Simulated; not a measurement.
Effort and miss along a sweep of basis.ecutwfc: RhAu (P1, 4 atoms in the cell)

```
RhAu
1.0
    4.38085     0.00000     0.00000
    0.00000     2.89999     0.00000
    0.00000     0.00000     4.47271
Rh Au
2 2
Direct
  0.75504   0.49290   0.32077
  0.24686   0.52980   0.66561
  0.75096   0.00307   0.81706
  0.24714   0.97423   0.19657
```

Computed with PBE (plane waves, PAW).

Base settings: basis.ecutwfc = 420 eV; kpoints.mp_grid.grid = 5 8 5; kpoints.mp_grid.shift = 0.5 0.5 0.5; hamiltonian.xc = pbe; hamiltonian.pseudopotentials = {kind: paw}, with the files named one by one; scf.occupations.method = cold; scf.occupations.width = 0.1 eV.

Misses are taken against the tightest run, 840 eV, which need not be fully converged itself. The energy is the free energy per atom.

The count of work is k-points × plane waves × bands × iterations; it is no time, and leaves out set-up, grids and terms that scale otherwise. 

The program's pressure holds its estimate of the finite-basis (Pulay) stress, which hides part of the cutoff error; the uncorrected pressure shows it.

The starting cell was generated: these elements placed on a structure prototype, without a prior relaxation; it need not be a known phase or ordering of this composition. Its atoms were displaced at random. Spin polarisation is off. In the base run, with a pressure of about 34 GPa the cell is away from its equilibrium volume at this level. In the base run, forces exceed 1 eV/Å. The program's pressure includes its estimate of the finite-basis (Pulay) stress.

The runs (basis.ecutwfc): 170 eV | 210 eV | 250 eV | 295 eV | 335 eV | 380 eV | 420 eV | 485 eV | 545 eV | 630 eV | 735 eV | 840 eV.

Question: Which is the coarsest setting among those run that, with all tighter ones, holds the energy within 5 meV/atom of the reference, and what does it save?

Answer: 380 eV, off by 3.9 meV/atom; it needs 0.30 of the reference's count of work.

Question: Which is the coarsest setting among those run that, with all tighter ones, holds the energy within 2 meV/atom of the reference, and what does it save?

Answer: 485 eV, off by 0.64 meV/atom; it needs 0.44 of the reference's count of work.

Question: What does the step from 295 eV to 735 eV buy?

Answer: It takes the miss in the energy from 180 to 0.05 meV/atom, for 3.4 times the count of work.

```csv
basis.ecutwfc,energy less reference (meV/atom),pressure less reference (GPa),largest difference in the force on any atom (eV/Å),uncorrected pressure less reference (GPa),count of work / reference
170 eV,27105.01,-75.11,1.330,-1176.56,0.13
210 eV,7090.06,-3.19,1.253,-406.29,0.17
250 eV,1456.54,9.47,0.200,-110.18,0.19
295 eV,177.59,0.81,0.081,-19.04,0.24
335 eV,21.36,0.10,0.021,-2.74,0.25
380 eV,3.87,0.08,0.004,-0.11,0.30
420 eV,2.33,0.05,0.003,-0.05,0.35
485 eV,0.64,0.01,0.001,-0.03,0.44
545 eV,0.23,0.01,0.001,0.00,0.52
630 eV,0.12,0.00,0.000,0.00,0.63
735 eV,0.05,0.00,0.000,0.00,0.82
840 eV,0.00,0.00,0.000,0.00,1.0
```

Keys are those of the program.
